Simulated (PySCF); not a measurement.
cyanogen (C2N2), singlet, at a GFN2-xTB geometry; CASCI(4,5)/STO-3G run with PySCF.

The PySCF input:
```python
from pyscf import gto, scf, mcscf
import numpy

mol = gto.M(
    atom='''
N    -0.000000   -0.000000   -1.835109
C    -0.000000   -0.000000   -0.689099
C     0.000000    0.000000    0.689099
N     0.000000    0.000000    1.835109
''',
    basis='sto-3g',
    charge=0,
    spin=0,
    verbose=4,
)

mf = scf.RHF(mol)
mf.kernel()
mc = mcscf.CASCI(mf, 5, 4)
mc.fix_spin_(ss=0.0)
mc.kernel()
occ = numpy.linalg.eigvalsh(mc.fcisolver.make_rdm1(mc.ci, mc.ncas, mc.nelecas))[::-1]
ss = mc.fcisolver.spin_square(mc.ci, mc.ncas, mc.nelecas)[0]
print('natural occupations', occ.round(4), ' <S^2>', round(ss, 4))
```

It wrote (shortened):

```
PySCF version 2.14.0

[INPUT] verbose = 4
[INPUT] num. atoms = 4
[INPUT] num. electrons = 26
[INPUT] charge = 0
[INPUT] spin (= nelec alpha-beta = 2S) = 0
[INPUT] symmetry False subgroup None
[INPUT] Mole.unit = angstrom
[INPUT] Symbol           X                Y                Z      unit          X                Y                Z       unit  Magmom
[INPUT]  1 N      0.000000000000   0.000000000000  -1.835109000000 AA    0.000000000000   0.000000000000  -3.467853418724 Bohr   0.0
[INPUT]  2 C      0.000000000000   0.000000000000  -0.689099000000 AA    0.000000000000   0.000000000000  -1.302208382712 Bohr   0.0
[INPUT]  3 C      0.000000000000   0.000000000000   0.689099000000 AA    0.000000000000   0.000000000000   1.302208382712 Bohr   0.0
[INPUT]  4 N      0.000000000000   0.000000000000   1.835109000000 AA    0.000000000000   0.000000000000   3.467853418724 Bohr   0.0

nuclear repulsion = 77.2849163188434
number of shells = 12
number of NR pGTOs = 60
number of NR cGTOs = 20
basis = sto-3g
ecp = {}

******** <class 'pyscf.scf.hf.RHF'> ********
method = RHF
initial guess = minao
damping factor = 0
level_shift factor = 0
DIIS = <class 'pyscf.scf.diis.CDIIS'>
diis_start_cycle = 1
diis_space = 8
diis_damp = 0
SCF conv_tol = 1e-09
SCF conv_tol_grad = None
SCF max_cycles = 50
direct_scf = True
direct_scf_tol = 1e-13
Set gradient conv threshold to 3.16228e-05
Initial guess from minao.
init E= -183.11852315482
  HOMO = -0.315320537170241  LUMO = 0.0885979506784728  gap/eV = 10.99118
cycle= 1 E= -182.045873271681  delta_E= 1.07  |g|= 0.771  |ddm|=  3.5
  HOMO = -0.437539470322443  LUMO = 0.185394106009653  gap/eV = 16.95089
cycle= 2 E= -182.067076251337  delta_E= -0.0212  |g|= 0.78  |ddm|=  1.4
  HOMO = -0.436803174265084  LUMO = 0.190146436112839  gap/eV = 17.06017
cycle= 3 E= -182.21558795672  delta_E= -0.149  |g|= 0.0496  |ddm|= 0.771
  HOMO = -0.439232477838294  LUMO = 0.200519262398405  gap/eV = 17.40853
cycle= 4 E= -182.217091854552  delta_E= -0.0015  |g|= 0.0105  |ddm|= 0.165
  HOMO = -0.437128527252671  LUMO = 0.199674704033593  gap/eV = 17.32830
cycle= 5 E= -182.217134942762  delta_E= -4.31e-05  |g|= 0.00222  |ddm|= 0.028
  HOMO = -0.437466177924734  LUMO = 0.199904625440237  gap/eV = 17.34374
cycle= 6 E= -182.217136421454  delta_E= -1.48e-06  |g|= 0.000144  |ddm|= 0.00514
  HOMO = -0.437437777429322  LUMO = 0.199898853906931  gap/eV = 17.34281
cycle= 7 E= -182.217136427402  delta_E= -5.95e-09  |g|= 5.05e-06  |ddm|= 0.000255
  HOMO = -0.437435556229492  LUMO = 0.199897926293736  gap/eV = 17.34273
cycle= 8 E= -182.217136427412  delta_E= -9.72e-12  |g|= 5.22e-07  |ddm|= 1.24e-05
  HOMO = -0.437435498852706  LUMO = 0.199897885949354  gap/eV = 17.34272
Extra cycle  E= -182.217136427412  delta_E= -5.68e-14  |g|= 1.91e-07  |ddm|= 1.07e-06
converged SCF energy = -182.217136427412

******** <class 'pyscf.mcscf.casci.CASCI'> ********
CAS (2e+2e, 5o), ncore = 11, nvir = 4
natorb = False
canonicalization = True
sorting_mo_energy = False
******** <class 'pyscf.fci.addons.SpinPenaltyFCISolver'> ********
max. cycles = 200
conv_tol = 1e-08
davidson only = True
linear dependence = 1e-12
level shift = 0.001
max iter space = 12
nroots = 1
pspace_size = 400
spin = None
Density matrix diagonal elements [1.95088449 1.95314343 0.04296032 0.04517982 0.00783194]
CASCI converged
CASCI E = -182.268822872359  E(CI) = -4.01329197995850  S^2 = 0.0000000
natural occupations [1.9545 1.95   0.0455 0.0427 0.0074]  <S^2> 0.0
```
